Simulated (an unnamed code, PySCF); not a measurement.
This singlet lies 0.37 eV below the relaxed triplet at the level frozen-core CCSD(T)/cc-pVTZ // B3LYP-D3(BJ)/def2-TZVP (unnamed code).

B3LYP has the VWN-RPA correlation part, as in Gaussian. 

Cartesian coordinates (Å):
SMILES: [BH2][Ge][CH3]
```xyz
8

B      1.6522     0.3782    -0.2147
Ge     0.4170    -0.3653     1.2343
C     -1.3280    -0.3119     0.2139
H      2.2655    -0.3446    -0.9460
H      1.9281     1.5422    -0.2638
H     -1.5394     0.7072    -0.1163
H     -2.1439    -0.6694     0.8379
H     -1.2516    -0.9365    -0.6789
```
Charge 0, multiplicity 1.

### Question
Predict the HOMO–LUMO gap, LUMO, dipole moment, total energy and HOMO from PySCF 2.14.0 with B3LYP-D3(BJ)/def2-TZVP.

### Answer

```yaml
HOMO–LUMO gap: 3.22 eV
LUMO: -2.60 eV
dipole_moment: 0.94 D
total_energy: -2142.9849 Ha
HOMO: -5.83 eV
```
